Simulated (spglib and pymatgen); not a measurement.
**NaMnCrF$_{6}$ structure problem**

Space group P321 (No. 150); a = 9.1624 Å, b = 9.1624 Å, c = 5.0907 Å, α = 90.00°, β = 90.00°, γ = 120.00°

```csv
atom,site,symmetry,x,y,z
Na,3e,.2.,0.0000,0.3702,0.0000
Mn,3f,.2.,0.2992,0.2992,0.5000
Cr,2d,3..,0.3333,0.6667,0.4962
Cr,1a,32.,0.0000,0.0000,0.0000
F,6g,1,0.4589,0.2252,0.2952
F,6g,1,0.1301,0.5918,0.2860
F,6g,1,0.0999,0.2010,0.2212
```

Q: List the strongest reflections for neutron radiation (λ = 1.5401 Å).

A: Simulated powder pattern, neutron, λ = 1.5401 Å (kinematic, ideal powder, no thermal factors, coherent scattering alone; the 30 strongest lines at most, above 1 %, up to 2θ = 90°):

```tsv
2θ (°)	d (Å)	I/Imax (%)	hkl
19.35	4.581	17	(1 1 -2 0)
20.71	4.285	12	(0 1 -1 1)+(1 0 -1 1)
26.14	3.405	6.5	(1 1 -2 1)
33.85	2.645	13	(3 0 -3 0)
34.68	2.584	4.9	(1 2 -3 1)+(2 1 -3 1)
35.22	2.545	18	(0002)
38.31	2.347	100	(0 3 -3 1)+(3 0 -3 1)
39.29	2.291	5.1	(2 2 -4 0)
40.50	2.225	6.3	(1 1 -2 2)
49.65	1.834	29	(3 0 -3 2)+(0 3 -3 2)
53.78	1.703	7.1	(2 2 -4 2)
55.10	1.665	6.0	(3 1 -4 2)+(1 3 -4 2)
56.04	1.639	12	(4 1 -5 1)+(1 4 -5 1)
60.57	1.527	30	(3 3 -6 0)
62.85	1.477	7.3	(2 1 -3 3)+(1 2 -3 3)
65.08	1.432	5.4	(1 4 -5 2)+(4 1 -5 2)
65.25	1.428	24	(3 0 -3 3)+(0 3 -3 3)
68.26	1.372	5.0	(5 1 -6 1)+(1 5 -6 1)
72.04	1.309	23	(3 3 -6 2)
73.97	1.280	24	(6 0 -6 1)+(0 6 -6 1)
74.61	1.271	6.4	(5 2 -7 0)
75.09	1.264	5.2	(4 3 -7 1)+(3 4 -7 1)
77.31	1.233	7.5	(2 5 -7 1)+(5 2 -7 1)
78.90	1.212	5.0	(1 4 -5 3)+(4 1 -5 3)
82.02	1.174	9.5	(0 6 -6 2)+(6 0 -6 2)
84.36	1.147	4.9	(3 0 -3 4)+(0 3 -3 4)
85.44	1.135	4.6	(3 3 -6 3)
86.52	1.124	7.9	(2 4 -6 3)+(4 2 -6 3)
88.69	1.102	9.2	(1 3 -4 4)+(3 1 -4 4)
89.60	1.093	5.5	(1 6 -7 2)+(6 1 -7 2)
```

The structure is the DFT-relaxed one (GGA, GGA+U or r2SCAN) of Materials Project entry mp-18641. Analysis: spglib and pymatgen, 0.01 Å.
